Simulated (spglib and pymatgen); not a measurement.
## LuH₃ structure problem

The cell below is in an arbitrary setting: basis, origin, orientation and order of atoms are not standard.

```cif
data_H18Lu6
_chemical_formula_sum 'H18 Lu6'
_space_group_name_H-M_alt 'P 1'
_space_group_IT_number 1
_cell_length_a 10.55657
_cell_length_b 6.37775
_cell_length_c 6.09484
_cell_angle_alpha 90.000
_cell_angle_beta 30.000
_cell_angle_gamma 90.000
loop_
_space_group_symop_operation_xyz
  'x, y, z'
loop_
_atom_site_label
_atom_site_type_symbol
_atom_site_fract_x
_atom_site_fract_y
_atom_site_fract_z
_atom_site_occupancy
H1 H 0.32220 0.69340 0.50311 1
H2 H 0.63521 0.47139 0.89043 1
H3 H 0.30188 0.59433 0.89043 1
H4 H 0.93488 0.19340 0.27775 1
H5 H 0.64857 0.69340 0.56406 1
H6 H 0.30188 0.09433 0.89043 1
H7 H 0.64857 0.19340 0.17674 1
H8 H 0.28853 0.87232 0.21680 1
H9 H 0.61490 0.87232 0.27775 1
H10 H 0.63521 0.97139 0.89043 1
H11 H 0.00222 0.37232 0.50311 1
H12 H 0.32220 0.19340 0.21680 1
H13 H 0.00222 0.87232 0.17674 1
H14 H 0.93488 0.69340 0.60412 1
H15 H 0.96855 0.03286 0.89043 1
H16 H 0.96855 0.53286 0.89043 1
H17 H 0.28853 0.37232 0.60412 1
H18 H 0.61490 0.37232 0.56406 1
Lu1 Lu 0.30616 0.03286 0.55282 1
Lu2 Lu 0.63094 0.53286 0.22804 1
Lu3 Lu 0.96855 0.03286 0.55282 1
Lu4 Lu 0.63094 0.03286 0.56565 1
Lu5 Lu 0.96855 0.53286 0.22804 1
Lu6 Lu 0.30616 0.53286 0.21521 1
```

What is the symmetry of this crystal? Give space group, standard cell and sites.

Trigonal, point group -3m, Pearson symbol hP24; the primitive cell holds 24 atoms. Sites, in one of the equivalent choices of origin:

Space group P-3c1 (No. 165); a = b = 6.095 Å, c = 6.378 Å, α = β = 90.00°, γ = 120.00°

```json
[
 {"atom": "Lu", "site": "6f", "symmetry": ".2.", "x": "0.3376", "y": "0.3376", "z": "0.2500"},
 {"atom": "H", "site": "12g", "symmetry": "1", "x": "0.3536", "y": "0.0337", "z": "0.0895"},
 {"atom": "H", "site": "2a", "symmetry": "32.", "x": "0.0000", "y": "0.0000", "z": "0.2500"},
 {"atom": "H", "site": "4d", "symmetry": "3..", "x": "0.3333", "y": "0.6667", "z": "0.1885"}
]
```

Structure: Materials Project mp-1191245, relaxed with DFT. By spglib and pymatgen, symprec 0.01 Å.
